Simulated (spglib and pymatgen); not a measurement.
Space group Pbam (No. 55); a = 11.3279 Å, b = 17.0795 Å, c = 4.1358 Å, α = 90.00°, β = 90.00°, γ = 90.00°

```json
[
 {"atom": "K", "site": "4h", "symmetry": "..m", "x": "0.2183", "y": "0.4425", "z": "0.5000"},
 {"atom": "La", "site": "4h", "symmetry": "..m", "x": "0.3835", "y": "0.2053", "z": "0.5000"},
 {"atom": "Sb", "site": "4g", "symmetry": "..m", "x": "0.0525", "y": "0.1162", "z": "0.0000"},
 {"atom": "S", "site": "4g", "symmetry": "..m", "x": "0.3505", "y": "0.3275", "z": "0.0000"},
 {"atom": "S", "site": "4g", "symmetry": "..m", "x": "0.3288", "y": "0.0881", "z": "0.0000"},
 {"atom": "S", "site": "2b", "symmetry": "..2/m", "x": "0.5000", "y": "0.5000", "z": "0.5000"},
 {"atom": "S", "site": "4g", "symmetry": "..m", "x": "0.0085", "y": "0.3792", "z": "0.0000"},
 {"atom": "S", "site": "4h", "symmetry": "..m", "x": "0.1141", "y": "0.2118", "z": "0.5000"}
]
```

**Question.** Generate every atomic position in the conventional cell.

**Answer.** 30 atoms, in fractional coordinates:

```tsv
atom	x	y	z
K	0.2183	0.4425	0.5000
K	0.2817	0.9425	0.5000
K	0.7183	0.0575	0.5000
K	0.7817	0.5575	0.5000
La	0.1165	0.7053	0.5000
La	0.3835	0.2053	0.5000
La	0.6165	0.7947	0.5000
La	0.8835	0.2947	0.5000
Sb	0.0525	0.1162	0.0000
Sb	0.4475	0.6162	0.0000
Sb	0.5525	0.3838	0.0000
Sb	0.9475	0.8838	0.0000
S	0.1495	0.8275	0.0000
S	0.3505	0.3275	0.0000
S	0.6495	0.6725	0.0000
S	0.8505	0.1725	0.0000
S	0.1712	0.5881	0.0000
S	0.3288	0.0881	0.0000
S	0.6712	0.9119	0.0000
S	0.8288	0.4119	0.0000
S	0.0000	0.0000	0.5000
S	0.5000	0.5000	0.5000
S	0.0085	0.3792	0.0000
S	0.4915	0.8792	0.0000
S	0.5085	0.1208	0.0000
S	0.9915	0.6208	0.0000
S	0.1141	0.2118	0.5000
S	0.3859	0.7118	0.5000
S	0.6141	0.2882	0.5000
S	0.8859	0.7882	0.5000
```

The structure is the DFT-relaxed one (GGA, GGA+U or r2SCAN) of Materials Project entry mp-1223734. Worked out with spglib and pymatgen to 0.01 Å.
